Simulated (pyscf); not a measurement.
Thermochemistry of product channels of `[OH][SiH2][Cl]` + `[F]` [doublet] on the doublet surface, in eV, from ωB97M-D3(BJ)/def2-TZVP energies (ideal gas, 1 atm, RRHO with modes under 100 cm⁻¹ raised to 100, one conformer, R ln 2 for chiral ones without a mode under 150 cm⁻¹). Structures and frequencies: ωB97X-D3(BJ)/def2-SVP in PySCF.

| products | ΔE | ΔH(298 K) | ΔG(298 K) | ΔG(1200 K) |
|---|---|---|---|---|
| `[OH][Si]([F])[Cl]` [doublet] + `[H][H]` | -2.94 | -3.03 | -3.06 | -3.18 |
| `[OH][SiH2]` [doublet] + `[F][Cl]` | +2.43 | +2.37 | +2.26 | +1.98 |
| `[O][SiH3]` [doublet] + `[F][Cl]` | +3.51 | +3.37 | +3.28 | +3.08 |
| `[OH][SiH][Cl]` [doublet] + `[FH]` | -1.70 | -1.69 | -1.77 | -2.00 |
| `[OH][SiH]` [singlet] + `[F][Cl]` + `[H]` [doublet] | +4.89 | +4.65 | +4.25 | +3.03 |
| `[OH][SiH][F]` [doublet] + `[ClH]` | -2.08 | -2.11 | -2.20 | -2.43 |
| `[OH]` [doublet] + `[SiH][Cl]` [singlet] + `[FH]` | +2.39 | +2.27 | +1.78 | +0.34 |

These are energies of the channels, which say nothing of barriers. Left out: orbital degeneracy and the spin-orbit lowering of F, OH. The orbital near-degeneracy of the XH₃O or XH₃S radical is left out.
